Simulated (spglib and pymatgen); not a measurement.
**ScTl(SO4)2 in P321**

Space group P321 (No. 150); a = b = 5.054 Å, c = 8.743 Å, α = β = 90.00°, γ = 120.00°

```tsv
atom	site	symmetry	x	y	z
Sc	1a	32.	0.0000	0.0000	0.0000
Tl	1b	32.	0.0000	0.0000	0.5000
S	2d	3..	0.3333	0.6667	0.2105
O	6g	1	0.0944	0.3624	0.1510
O	2d	3..	0.3333	0.6667	0.3777
```

How many optical modes are there at Γ, of which symmetry, and which show in IR and Raman spectra?

Point group 32, 12 atoms in the primitive cell, 36 modes. Γ = 5A1 + 7A2 + 12E. Acoustic: A2 + E. IR active: 6A2 + 11E. Raman active: 5A1 + 11E. Silent: none. (Labels as in phonopy's character tables, standard setting.)

State what symmetry allows for the dielectric, piezoelectric and elastic tensors.


```
Quantity                                                                                               Value
------------------------  ----------------------------------------------------------------------------------
Point group                                                                                               32
Centre of inversion                                                                                       no
Chiral (Sohncke) group                                                                                   yes
Spontaneous polarisation                                                                           forbidden
Dielectric tensor                                                      2 independent; non-zero ε11, ε22, ε33
Piezoelectric tensor                                         2 independent; non-zero d11, d12, d14, d25, d26
Elastic tensor            6 independent; non-zero C11, C12, C13, C14, C22, C23, C24, C33, C44, C55, C56, C66
```

(Cartesian frame: a along x, b in the xy plane; Voigt indices.)

The structure is the DFT-relaxed one (GGA, GGA+U or r2SCAN) of Materials Project entry mp-1208994. Worked out with spglib and pymatgen to 0.01 Å.
